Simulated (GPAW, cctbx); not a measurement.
# What do these deviations say about the bonding?

Na4BrCl3, Pm-3m (no. 221), a = 5.7850 Å, b = 5.7850 Å, c = 5.7850 Å, α = 90.00°, β = 90.00°, γ = 90.00°.

```
atom  mult.    x    y    z
 Br1      1    0    0    0
 Cl1      3    0  1/2  1/2
 Na1      3  1/2    0    0
 Na2      1  1/2  1/2  1/2
```

The cell is our own: ordered rocksalt alloy in the eight-atom cube, 1 of 4 Cl sites given to Br.

Absolute values of the static structure factors of the conventional cell from DFT (PBE, GPAW) against free spherical atoms, in electrons:

```
hkl  d (Å)  free atoms  crystal
010  5.785       17.39    17.37
011  4.091       16.91    16.87
111  3.340       34.87    35.68
020  2.893      102.34   102.86
021  2.587       15.86    15.82
121  2.362       15.58    15.55
022  2.045       88.91    88.83
122  1.928       14.87    14.85
030  1.928       14.87    14.87
031  1.829       14.66    14.65
```

**Question.** Which way does charge move, and which reflections show it best?

Project each element's phase sum on the total phase. |F| rises if density moves to atoms that scatter in phase and falls if it moves to atoms that scatter against it; the rule is for low angles, since changes of shape take over beyond. Where all elements are in phase the terms compete, and the compactness of the donor's and the acceptor's density matters too.

| hkl | Br in phase | Cl in phase | Na in phase | change (e) | (%) |
| --- | --- | --- | --- | --- | --- |
| 010 | +1.0 | -1.0 | 0.0 | -0.03 | -0.1 |
| 011 | +1.0 | -1.0 | 0.0 | -0.04 | -0.2 |
| 111 | +1.0 | +3.0 | -4.0 | +0.80 | +2.3 |
| 020 | +1.0 | +3.0 | +4.0 | +0.52 | +0.5 |
| 021 | +1.0 | -1.0 | 0.0 | -0.04 | -0.2 |
| 121 | +1.0 | -1.0 | 0.0 | -0.03 | -0.2 |
| 022 | +1.0 | +3.0 | +4.0 | -0.08 | -0.1 |
| 122 | +1.0 | -1.0 | 0.0 | -0.02 | -0.1 |

Low-angle reflections that set elements apart and change by more than 0.05 e: 111 (010, 011, 021, 121 and 122 hardly move and tell little). The sign fits a gain of density on Br and Cl and a loss on Na. The best witness is 111, +2.3 %, where Cl enters with +3.0. The real-space density agrees: Voronoi charges Br -0.23, Cl -0.27, Na +0.26 e. The shortest bond, Br–Na, has Δρ = +0.01 e/Å³ at its midpoint, which with the charge transfer marks a mainly ionic contact.

Wall times of the underlying runs (Na4BrCl3), on shared hosts:

| program | run | level | atoms | k-mesh | cutoff | hardware | wall time |
| --- | --- | --- | --- | --- | --- | --- | --- |
| GPAW | relaxation | PBE | 8 | 4×4×4 | 650 eV | 4 MPI ranks of Arm Neoverse N1 | 30 s |
| GPAW | SCF and density | PBE | 8 | 4×4×4 | 600 eV | 4 MPI ranks of Arm Neoverse N1 | 32 s |
| cctbx | structure factors | – | – | – | – | 1 thread of Arm Neoverse N1 | 0.48 s |

Each time is that of one step. Some steps read the files of earlier runs, which need not all be listed here.

[Outputs are excerpts: Python notices, other lines and further rows are left out; steps that failed or that the build refused (PBEsol, TPSS) are not shown.]

[Logs are printed without paths, hosts, clocks, repeated set-up lines and the standing remarks that a program may print on its own settings, such as how far it seeks lower states.]
